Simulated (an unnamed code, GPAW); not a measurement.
## Dielectric function and optical constants of HfTiTe2 (model structure)

Aim: the dielectric function of HfTiTe2 (model structure), and the optical constants that follow from it. The cell was made here by substitution or stacking, whether or not such a phase is known. It was built so: 1 of the 2 Ti atoms of the cell replaced by Hf in the P6_3/mmc structure of TiTe. The cell is first relaxed with the unnamed code.

Program: GPAW 26.7.0. Level of theory: DFT, PBE, plane-wave PAW (GPAW data sets), scalar-relativistic, RPA, optical limit. Results are calculated unless marked as measured.

This is a report of a sequence of runs, with most program output left out.

## 1. Set-up

Symmetry: P-3m1, No. 164, trigonal system. Conventional cell: a = 3.929 Å, b = 3.929 Å, c = 6.548 Å, α = 90.00°, β = 90.00°, γ = 120.00°. Nearest to Hf lie 6 Te at 2.80 Å. Nearest to Te lie 3 Ti at 2.80 Å and 3 Hf at 2.80 Å. Ti has 6 Te at 2.80 Å nearest. 1 of the 2 Ti atoms of the cell replaced by Hf in the P6_3/mmc structure of TiTe. Farther neighbours and most contacts between anions are not listed.

Coordinates:

```cif
data_structure
_symmetry_space_group_name_H-M 'P 1'
_symmetry_Int_Tables_number 1
_cell_length_a 3.9290
_cell_length_b 3.9290
_cell_length_c 6.5480
_cell_angle_alpha 90.000
_cell_angle_beta 90.000
_cell_angle_gamma 120.000
_cell_volume 87.54
loop_
_atom_site_label
_atom_site_type_symbol
_atom_site_fract_x
_atom_site_fract_y
_atom_site_fract_z
_atom_site_occupancy
Hf1 Hf 0.00000 0.00000 0.50000 1
Te2 Te 0.66667 0.33333 0.75000 1
Te3 Te 0.33333 0.66667 0.25000 1
Ti4 Ti 0.00000 0.00000 0.00000 1
```

## 2. Relaxation

Spectra hang on bond lengths, so the cell is first brought to its minimum.

This step: DFT, PBE, plane-wave PAW, default files, scalar-relativistic, relaxation (unnamed code).

File input.yaml:

```yaml
crystal:
  lattice:
    - [3.92902517, 0.0, 0.0]
    - [-1.96451258, 3.40263561, 0.0]
    - [0.0, 0.0, 6.5480344]
  atoms:
    - { symbol: Hf, position: [0.0, 0.0, 0.5] }
    - { symbol: Te, position: [0.66666667, 0.33333333, 0.75] }
    - { symbol: Te, position: [0.33333333, 0.66666667, 0.25] }
    - { symbol: Ti, position: [0.0, 0.0, 0.0] }
kpoints:
  mp_grid: { grid: [7, 7, 4] }
scf:
  occupations: { method: fermi_dirac, width: 0.05 }
hamiltonian:
  xc: pbe
output:
  forces: true
  stress: true
relax:
  f_tol: 0.02
  max_steps: 50
  cell: {}
```

Command:

```bash
> dft run input.yaml --threads 1 --pin off --max-ram 4096MiB --backend cpu --events-out ev --progress --plain --runs-dir out
```

Elapsed: 58 s, on 1 thread of Arm Neoverse V2, shared host; peak memory 0.43 GiB.

The steps of the relaxation:

| step | energy less that of the first step (eV) | largest force component (eV/Å) | pressure (GPa) | volume (Å³) |
| --- | --- | --- | --- | --- |
| 1 | 0.0000 | 1.1800 | 7.93 | 87.54 |
| 2 | -0.2132 | 0.8225 | -1.79 | 94.82 |
| 3 | -0.4261 | 0.0703 | -2.26 | 94.07 |
| 4 | -0.5694 | 0.2967 | -0.44 | 90.55 |
| 5 | -0.5821 | 0.0048 | 0.70 | 88.81 |
| 6 | -0.5844 | 0.0177 | -0.11 | 89.69 |
| 7 | -0.5845 | 0.0000 | 0.01 | 89.59 |
| 8* | -0.5942 | 0.0001 | 0.23 | 89.59 |
| 9 | -0.5950 | 0.0197 | -0.05 | 89.75 |
| 10 | -0.5950 | 0.0001 | 0.00 | 89.70 |
| 11* | -0.5951 | 0.0001 | 0.00 | 89.70 |

Relaxation steps marked * repeat the geometry before them on a plane-wave basis chosen anew for their cell, so energy and pressure can jump there.

Forces are held to the 12 operations that the run works with; a distortion that breaks them can't arise in this run.

```
     cell as run  before  after   change
           a (Å)   3.929  3.687   -6.2 %
           b (Å)   3.929  3.687   -6.2 %
           c (Å)   6.548  7.621  +16.4 %
volume (Å³/atom)   21.89  22.42   +2.5 %
```

The atoms that moved most (Å, as changes of fractional coordinates times the final cell):

```
atom     dx     dy      dz  length
 Te2  0.000  0.000   0.085   0.085
 Te3  0.000  0.000  -0.085   0.085
```

The relaxed structure:

```cif
data_structure
_symmetry_space_group_name_H-M 'P 1'
_symmetry_Int_Tables_number 1
_cell_length_a 3.6865
_cell_length_b 3.6865
_cell_length_c 7.6209
_cell_angle_alpha 90.000
_cell_angle_beta 90.000
_cell_angle_gamma 120.000
_cell_volume 89.70
loop_
_atom_site_label
_atom_site_type_symbol
_atom_site_fract_x
_atom_site_fract_y
_atom_site_fract_z
_atom_site_occupancy
Hf1 Hf 0.00000 0.00000 0.50000 1
Te2 Te 0.66667 0.33333 0.76114 1
Te3 Te 0.33333 0.66667 0.23886 1
Ti4 Ti 0.00000 0.00000 0.00000 1
```

The relaxation ends with a largest force component of 1.1e-4 eV/Å and a pressure of 0.00 GPa.

## 3. Ground state

The self-consistent density comes first; it also tells whether there is a gap, which decides the occupations and the need for a Drude term.

This step: DFT, PBE, plane-wave PAW (GPAW data sets), scalar-relativistic, ground state (GPAW 26.7.0).

File gs.py:

```python
from ase import Atoms
from ase.dft.bandgap import bandgap
from gpaw import GPAW, PW, FermiDirac

atoms = Atoms(['Hf', 'Te', 'Te', 'Ti'],
              cell=[[3.68654574, 0.00000000, 0.00000000],
                    [-1.84327287, 3.19264226, 0.00000000],
                    [0.00000000, 0.00000000, 7.62090994]],
              scaled_positions=[[0.00000000, 0.00000000, 0.50000000],
                                [0.66666667, 0.33333333, 0.76114134],
                                [0.33333333, 0.66666667, 0.23885866],
                                [1.00000000, 0.00000000, 1.00000000]],
              pbc=[True, True, True])
atoms.calc = GPAW(mode=PW(400), xc='PBE', kpts={'size': (7, 7, 3), 'gamma': True},
                  occupations=FermiDirac(0.05), maxiter=150, txt='gs.txt')
print('energy (eV)', atoms.get_potential_energy())
print('Fermi level (eV)', atoms.calc.get_fermi_level())
print('valence electrons', atoms.calc.get_number_of_electrons())
print('gap (eV)', bandgap(atoms.calc, output=None)[0])
print('direct gap (eV)', bandgap(atoms.calc, direct=True, output=None)[0])
atoms.calc.write('gs.gpw')
```

Command:

```bash
> OMP_NUM_THREADS=1 python gs.py
```

This step gave:

* energy: -22.94 eV
* Fermi energy: 9.870 eV
* electrons: 36

There are states at the Fermi level within the smearing, so the occupations stay smeared and the carriers get a Drude term.

## 4. Bands for the response

The response needs many more empty bands than the density does.

This step: DFT, PBE, plane-wave PAW (GPAW data sets), scalar-relativistic, bands at fixed density (GPAW 26.7.0).

File nscf.py:

```python
from ase.dft.bandgap import bandgap
from gpaw import GPAW, FermiDirac

calc = GPAW('gs.gpw').fixed_density(kpts={'size': (12, 12, 6), 'gamma': True}, nbands=44, convergence={'bands': 38},
                                    occupations=FermiDirac(0.05), txt='nscf.txt')
print('gap (eV)', bandgap(calc, output=None)[0])
print('direct gap (eV)', bandgap(calc, direct=True, output=None)[0])
calc.write('full.gpw', mode='all')
```

Command:

```bash
> OMP_NUM_THREADS=1 python nscf.py
```

## 5. Dielectric function, RPA

Local fields let the induced charge screen the field inside the cell, which as a rule lowers ε, most along directions where the density is uneven.

This step: DFT, PBE, plane-wave PAW (GPAW data sets), scalar-relativistic, RPA, optical limit (GPAW 26.7.0).

File df.py:

```python
from gpaw.response.df import DielectricFunction

df = DielectricFunction('full.gpw', frequencies={'type': 'nonlinear', 'domega0': 0.03, 'omega2': 8},
                        ecut=30,
                        eta=0.1,
                        nbands=38,
                        rate=0.1,
                        txt='df.txt')
for direction in ['x', 'z']:
    df.get_dielectric_function(xc='RPA', direction=direction, filename=f'df_{direction}.csv')
```

Command:

```bash
> OMP_NUM_THREADS=1 python df.py
```

Some rows of df_x.csv (energy; Re and Im without local fields; Re and Im with them):

```text
0.000000, 536.980601, -0.000000, 536.672571, -0.000000
0.460735, 16.032291, 53.058582, 15.738453, 52.892906
0.943989, -0.044912, 33.218387, -0.198686, 33.092187
1.451455, 3.452561, 22.165414, 3.434995, 22.024028
1.984998, 1.627531, 16.776844, 1.661319, 16.753217
2.546682, 0.735925, 13.288207, 0.823350, 13.451908
3.138794, 1.425321, 9.472844, 1.300771, 9.634290
3.763875, 2.270351, 8.139285, 1.949234, 8.290883
4.424758, 1.425404, 8.896655, 0.927818, 8.849921
5.124608, 0.985557, 7.695731, 0.563372, 7.445578
5.866977, 1.582450, 8.373230, 1.281420, 7.895088
6.655862, -0.615887, 7.601497, -0.785218, 7.324429
7.495775, -2.113880, 7.622354, -2.189490, 7.224551
8.391833, -2.894333, 5.486523, -2.849749, 4.821471
9.349861, -2.628875, 3.873270, -2.240404, 3.278914
10.376517, -2.397917, 2.558442, -1.931464, 2.301644
11.479449, -1.928393, 1.374982, -1.655374, 1.466541
12.667487, -1.372820, 1.057807, -1.118865, 1.181425
13.950874, -1.111248, 0.759237, -0.829741, 0.968279
```

Sum at mesh points, not converged in k. Table of Im ε by photon energy; read off at these points:

| photon energy (eV) | E ∥ x | E ∥ z |
| --- | --- | --- |
| 0.5 | 50.0 | 52.1 |
| 1.0 | 29.1 | 31.4 |
| 1.5 | 22.0 | 21.4 |
| 2.0 | 16.6 | 16.3 |
| 2.5 | 13.4 | 15.7 |
| 3.0 | 10.0 | 12.5 |
| 3.5 | 8.74 | 11.7 |
| 4.0 | 8.81 | 9.97 |
| 4.5 | 8.65 | 11.0 |
| 5.0 | 7.45 | 9.41 |
| 5.5 | 6.63 | 9.80 |
| 6.0 | 8.06 | 12.0 |
| 6.5 | 7.54 | 10.1 |
| 7.0 | 7.21 | 7.61 |
| 7.5 | 7.21 | 5.92 |
| 8.0 | 4.96 | 4.28 |
| 8.5 | 4.38 | 2.96 |
| 9.0 | 3.41 | 2.35 |
| 9.5 | 3.10 | 2.44 |
| 10.0 | 2.57 | 2.02 |
| 10.5 | 2.23 | 1.61 |
| 11.0 | 1.77 | 1.38 |
| 11.5 | 1.45 | 1.24 |
| 12.0 | 1.16 | 0.932 |
| 12.5 | 1.28 | 0.872 |
| 13.0 | 1.01 | 0.821 |
| 13.5 | 1.03 | 0.829 |
| 14.0 | 0.953 | 0.954 |
| 14.5 | 0.794 | 0.783 |

Values under 1 per cm are given as 1; sum at mesh points, not converged in k. The absorption coefficient by photon energy:

```
photon energy (eV)  E ∥ x (1/cm)  E ∥ z (1/cm)
             0.492         2.1e5         2.2e5
             1.010         3.7e5         3.9e5
             1.486         4.7e5         4.2e5
             1.985         5.5e5         5.5e5
             2.508         6.3e5         6.3e5
             3.018         6.6e5         7.1e5
             3.510         7.2e5         8.1e5
             3.980         7.3e5         8.2e5
             4.516         9.1e5         1.0e6
             4.981         9.3e5         1.0e6
             5.515         9.4e5         1.2e6
             6.021         1.2e6         1.6e6
             6.494         1.3e6         1.7e6
             6.985         1.4e6         1.8e6
             7.496         1.7e6         1.9e6
             8.026         1.7e6         1.8e6
             8.516         1.8e6         1.8e6
             9.023         1.6e6         1.7e6
             9.483         1.7e6         1.7e6
            10.026         1.7e6         1.7e6
            10.519         1.7e6         1.6e6
            11.029         1.7e6         1.6e6
            11.479         1.6e6         1.6e6
            12.023         1.5e6         1.5e6
            12.504         1.5e6         1.4e6
            13.000         1.4e6         1.4e6
            13.512         1.4e6         1.2e6
            14.040         1.4e6         1.4e6
            14.493         1.4e6         1.4e6
```

The loss function −Im 1/ε at q → 0 has structure finer than the step of the table below, so its rows give means over 0.5 eV, whole bins alone (the curve runs from 0.305 to 15.0 eV). Peaks (eV: height): E ∥ z 13.60: 0.783.

Sum at mesh points, not converged in k. Table of loss function −Im 1/ε at q → 0 by energy loss; means over each step:

| energy loss (eV) | E ∥ x | E ∥ z |
| --- | --- | --- |
| 1.0 | 0.0316 | 0.0302 |
| 1.5 | 0.0467 | 0.0426 |
| 2.0 | 0.0586 | 0.0586 |
| 2.5 | 0.0754 | 0.0614 |
| 3.0 | 0.0971 | 0.0777 |
| 3.5 | 0.109 | 0.0831 |
| 4.0 | 0.107 | 0.0940 |
| 4.5 | 0.113 | 0.0937 |
| 5.0 | 0.132 | 0.103 |
| 5.5 | 0.142 | 0.1000 |
| 6.0 | 0.124 | 0.0863 |
| 6.5 | 0.131 | 0.0921 |
| 7.0 | 0.137 | 0.0967 |
| 7.5 | 0.131 | 0.106 |
| 8.0 | 0.150 | 0.116 |
| 8.5 | 0.158 | 0.126 |
| 9.0 | 0.199 | 0.167 |
| 9.5 | 0.209 | 0.202 |
| 10.0 | 0.220 | 0.191 |
| 10.5 | 0.251 | 0.231 |
| 11.0 | 0.269 | 0.270 |
| 11.5 | 0.307 | 0.304 |
| 12.0 | 0.383 | 0.359 |
| 12.5 | 0.459 | 0.480 |
| 13.0 | 0.522 | 0.543 |
| 13.5 | 0.581 | 0.736 |
| 14.0 | 0.604 | 0.681 |
| 14.5 | 0.679 | 0.679 |

The reflectivity at normal incidence has structure finer than the step of the table below, so its rows give means over 0.5 eV, whole bins alone (the curve runs from 0.305 to 15.0 eV). Peaks (eV: height): E ∥ x 8.58: 51.1, 11.87: 50.8, 12.83: 45.6; E ∥ z 1.70: 54.2, 8.45: 61.6, 10.17: 58.9, 11.87: 56.4, 13.00: 49.1.

Sum at mesh points, not converged in k. The reflectivity at normal incidence by photon energy; means over each step:

```csv
photon energy (eV),E ∥ x (%),E ∥ z (%)
1.0,59.5,60.1
1.5,52.6,52.5
2.0,49.3,48.3
2.5,46.2,46.2
3.0,41.0,43.6
3.5,38.2,42.3
4.0,36.3,40.0
4.5,38.2,40.7
5.0,36.3,39.7
5.5,33.5,40.0
6.0,36.4,46.6
6.5,39.3,50.4
7.0,40.2,54.2
7.5,44.7,55.9
8.0,47.2,57.8
8.5,49.1,60.5
9.0,46.2,57.2
9.5,46.5,52.3
10.0,48.7,56.4
10.5,47.9,55.8
11.0,49.7,54.3
11.5,50.0,53.7
12.0,48.5,54.0
12.5,43.0,48.6
13.0,43.0,46.9
13.5,40.4,38.8
14.0,41.5,37.9
14.5,42.9,42.8
```

Sum at mesh points, not converged in k. Im ε, E ∥ x against photon energy; read off at these points:

```
photon energy (eV)  without local fields  with local fields
               0.5                  50.2               50.0
               1.0                  29.3               29.1
               1.5                  22.1               22.0
               2.0                  16.7               16.6
               2.5                  13.3               13.4
               3.0                  9.87               10.0
               3.5                  8.48               8.74
               4.0                  8.69               8.81
               4.5                  8.73               8.65
               5.0                  7.63               7.45
               5.5                  6.92               6.63
               6.0                  8.57               8.06
               6.5                  7.83               7.54
               7.0                  7.62               7.21
               7.5                  7.61               7.21
               8.0                  5.29               4.96
               8.5                  4.90               4.38
               9.0                  4.07               3.41
               9.5                  3.59               3.10
              10.0                  2.72               2.57
              10.5                  2.41               2.23
              11.0                  1.68               1.77
              11.5                  1.36               1.45
              12.0                  1.13               1.16
              12.5                  1.21               1.28
              13.0                 0.975               1.01
              13.5                 0.948               1.03
              14.0                 0.738              0.953
              14.5                 0.560              0.794
```

From ε follow the optical constants at some laser and lamp lines:

| wavelength (nm) | n x | k x | R (%) x | 1/α x | n z | k z | R (%) z | 1/α z |
| --- | --- | --- | --- | --- | --- | --- | --- | --- |
| 1550 | 5.10 | 4.433 | 64.1 | 28 nm | 5.24 | 4.509 | 64.6 | 27 nm |
| 1064 | 3.85 | 3.363 | 55.8 | 25 nm | 4.00 | 3.324 | 55.6 | 25 nm |
| 633 | 3.06 | 2.781 | 49.5 | 18 nm | 3.07 | 2.803 | 49.7 | 18 nm |
| 532 | 2.70 | 2.598 | 47.2 | 16 nm | 3.17 | 2.415 | 45.4 | 18 nm |
| 450 | 2.41 | 2.386 | 44.4 | 15 nm | 2.79 | 2.588 | 47.0 | 14 nm |
| 365 | 2.33 | 2.185 | 41.3 | 13 nm | 2.68 | 2.289 | 42.9 | 13 nm |
| 248 | 2.02 | 1.844 | 35.5 | 11 nm | 2.31 | 2.040 | 38.9 | 9.7 nm |

In reflection the computed colour is light grey: x = 0.318, y = 0.332, luminous reflectivity 47 %.

## 6. Summary of results

**Reading.** At this level (PBE, RPA) HfTiTe2 is a metal. The mesh is too coarse to trust the carriers' weight, the reflectivity or the colour to better than tens of per cent. The cell grew by 2.5 % in volume. In reflection the computed colour is light grey: x = 0.318, y = 0.332, luminous reflectivity 47 %. The carriers' damping of 0.1 eV is typed, not computed; it shapes the response at the lowest energies. Spin-orbit coupling is left out although heavy atoms are present. The curves end at 15 eV, about where the summed bands run out. In this version of GPAW the matrix elements of the optical limit are incomplete, which can lower ε − 1 by up to a tenth where first-row anions or d states rule, and shift it by more in d metals. GPAW's carrier term has the form −ωp²/(ω + i·rate)², which damps like twice the rate and fails at low energy, so the curves leave the lowest energies out. The sum runs over mesh points 0.16 Å⁻¹ apart with no interpolation, so peaks are partly noise of the mesh, and the Drude plasma energy, a sum over the Fermi surface, isn't converged.

[Machine, clock and banner lines and Python warnings are left out of the logs.]

[Logs are printed without paths, hosts, clocks, repeated set-up lines and the standing remarks that a program may print on its own settings, such as how far it seeks lower states.]

[Hosts, paths, dates, database ids (printed as entryN), source tags and the programs' standing remarks are cut or masked in the printed files.]
